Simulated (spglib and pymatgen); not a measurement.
## RbFe2S3 in Cmcm

Space group Cmcm (No. 63); a = 9.2251 Å, b = 11.4578 Å, c = 5.4839 Å, α = β = γ = 90.00°

```tsv
atom	site	symmetry	x	y	z
Rb	4c	m2m	0.0000	0.6724	0.2500
Fe	8e	2..	0.1448	0.0000	0.0000
S	8g	..m	0.2261	0.3907	0.2500
S	4c	m2m	0.0000	0.1133	0.2500
```

In the conventional cell, repeated periodically, the S atom at (0.0000, 0.1133, 0.2500) of the first cell is replaced by Sc; no atom relaxes.

Task: Which space group has the crystal after this change?

Result: Orthorhombic, point group mm2 (order 4, from 8), Pearson symbol oP24. Sites in one of the equivalent settings:

Space group Pmm2 (No. 25); a = 5.4839 Å, b = 9.2251 Å, c = 11.4578 Å, α = 90.00°, β = 90.00°, γ = 90.00°

```json
[
 {"atom": "Rb", "site": "1b", "symmetry": "mm2", "x": "0.0000", "y": "0.5000", "z": "0.1724"},
 {"atom": "Rb", "site": "1d", "symmetry": "mm2", "x": "0.5000", "y": "0.5000", "z": "0.8276"},
 {"atom": "Fe", "site": "4i", "symmetry": "1", "x": "0.2500", "y": "0.1448", "z": "0.0000"},
 {"atom": "S", "site": "2h", "symmetry": "m..", "x": "0.5000", "y": "0.2739", "z": "0.1093"},
 {"atom": "S", "site": "2g", "symmetry": "m..", "x": "0.0000", "y": "0.2739", "z": "0.8907"},
 {"atom": "S", "site": "1d", "symmetry": "mm2", "x": "0.5000", "y": "0.5000", "z": "0.3867"},
 {"atom": "S", "site": "1b", "symmetry": "mm2", "x": "0.0000", "y": "0.5000", "z": "0.6133"},
 {"atom": "Rb", "site": "1a", "symmetry": "mm2", "x": "0.0000", "y": "0.0000", "z": "0.6724"},
 {"atom": "Rb", "site": "1c", "symmetry": "mm2", "x": "0.5000", "y": "0.0000", "z": "0.3276"},
 {"atom": "Fe", "site": "4i", "symmetry": "1", "x": "0.2500", "y": "0.3552", "z": "0.5000"},
 {"atom": "S", "site": "2h", "symmetry": "m..", "x": "0.5000", "y": "0.2261", "z": "0.6093"},
 {"atom": "S", "site": "2g", "symmetry": "m..", "x": "0.0000", "y": "0.2261", "z": "0.3907"},
 {"atom": "S", "site": "1c", "symmetry": "mm2", "x": "0.5000", "y": "0.0000", "z": "0.8867"},
 {"atom": "Sc", "site": "1a", "symmetry": "mm2", "x": "0.0000", "y": "0.0000", "z": "0.1133"}
]
```

Structure: Materials Project mp-3787, relaxed with DFT. Worked out with spglib and pymatgen to 0.01 Å.
